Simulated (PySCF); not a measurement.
Gas-phase reaction: C2F6 + 2 CF = 4 CF2

Energies from PySCF (xtb for GFN2), thermal terms from the rigid-rotor harmonic-oscillator model, ideal gas at 1 bar. † marks an energy on the PBE0/def2-TZVP geometry and frequencies; other levels use their own. MP2 freezes the core. 6-31G* has spherical d functions here. Open shells (unrestricted): CF (multiplicity 2); the rest are closed-shell singlets. GFN2 has no spin-polarisation term. Spin-orbit splitting is ignored; it lowers the true energy and changes the entropy of CF. B3LYP is the form with VWN-RPA correlation. MP2 isn't extrapolated to the basis-set limit.

| level | ΔH°(298 K), kJ |
|---|---|
| B3LYP/6-31G* | 120 |
| B3LYP/def2-TZVP† | [?] |
| GFN2-xTB | 61 |
| MP2/def2-TZVPP† | 99 |
| PBE0/def2-TZVP | [?] |

Task: Complete the blanks.

Result: 
- B3LYP/def2-TZVP†, ΔH°(298 K), kJ: 71
- PBE0/def2-TZVP, ΔH°(298 K), kJ: 112
